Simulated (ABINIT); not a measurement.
Several settings converged on BAs (R3m, 2 atoms in the cell)

```
BAs
1.0
    0.00000     2.38283     2.38283
    2.38283     0.00000     2.38283
    2.38283     2.38283     0.00000
B As
1 1
Direct
  0.00606   0.00606   0.00606
  0.25000   0.25000   0.25000
```

Base method: PBE, PAW (JTH v2.0 PBE PAW) (plane waves; ABINIT).

Base settings: pseudos = [B.GGA_PBE-JTH.xml, As.GGA_PBE-JTH.xml]; ecut = 20 Ha; pawecutdg = 40 Ha; occopt = 3; tsmear = 0.02 eV; ngkpt = 5 5 5; nshiftk = 1; shiftk = 0 0 0; potentials = JTH v2.0 PBE PAW; nband = 14.

The count of work is k-points × plane waves × bands × iterations; it is no time. Core times come from one kind of shared machine, to one figure; runs under 30 s give none.

**Shifted k-point meshes**

In this ladder: shiftk = 0.5 0.5 0.5.

These are the values that this program gave, and no reference: the one-centre exchange-correlation terms come from a truncated expansion.

| ngkpt | free energy less the last step's (meV/atom) | pressure (GPa) | largest difference of a force vector from the last step's (eV/Å) | count of work / last | core time / last (rough) |
|---|---|---|---|---|---|
| 2 2 2 | 75.56 | 4.39 | 0.356 | 0.0040 | – |
| 3 3 3 | 7.58 | 4.05 | 0.044 | 0.011 | – |
| 4 4 4 | 1.41 | 4.02 | 0.006 | 0.019 | – |
| 6 6 6 | 0.26 | 4.03 | 0.007 | 0.057 | 0.08 |
| 8 8 8 | 0.07 | 4.03 | 0.003 | 0.12 | 0.1 |
| 10 10 10 | 0.02 | 4.03 | 0.001 | 0.22 | 0.2 |
| 13 13 13 | 0.00 | 4.03 | 0.000 | 0.47 | 0.5 |
| 15 15 15 | 0.00 | 4.03 | 0.000 | 0.70 | 0.6 |
| 17 17 17 | 0.00 | 4.03 | 0.000 | 1.0 | 1 |

Coarsest ngkpt that holds the forces within 0.01 eV/Å of the last step, with all finer ones: 4 4 4, at 0.019 of the last step's count of work; the step before is off by 0.044 eV/Å.

Coarsest ngkpt that holds the free energy within 0.5 meV/atom of the last step, with all finer ones: 6 6 6, at 0.057 of the last step's count of work and about 0.08 of the last step's time; the step before is off by 1.4 meV/atom.

Coarsest ngkpt that holds the pressure within 0.2 GPa of the last step, with all finer ones: 3 3 3, at 0.011 of the last step's count of work; the step before is off by 0.36 GPa.

**The width of Fermi-Dirac smearing**

The mesh stays at the base's, so the ladder's end is converged at best in this setting alone.

These are the values that this program gave, and no reference: the one-centre exchange-correlation terms come from a truncated expansion.

```tsv
tsmear	free energy less the last step's (meV/atom)	pressure (GPa)	largest difference of a force vector from the last step's (eV/Å)
1 eV	-232.78	7.41	0.234
0.5 eV	-24.82	4.33	0.094
0.2 eV	-1.05	4.16	0.021
0.1 eV	0.00	4.19	0.000
```

Widest tsmear that holds the forces within 0.01 eV/Å: not settled: the last two steps still differ by 0.021 eV/Å, over half the tolerance, so the ladder does not show it.

Widest tsmear that holds the free energy within 5 meV/atom of the last step, with all finer ones: 0.2 eV; the step before is off by 25 meV/atom.

Widest tsmear that holds the pressure within 0.1 GPa of the last step, with all finer ones: 0.2 eV; the step before is off by 0.14 GPa.

On the base run: the starting cell has typed, rounded lattice constants, without a prior relaxation at this level. Its lattice was rescaled by up to half a per cent. One atom was moved a little off its site on purpose. In the base run, with a pressure of about 4 GPa the cell is away from its equilibrium volume at this level.
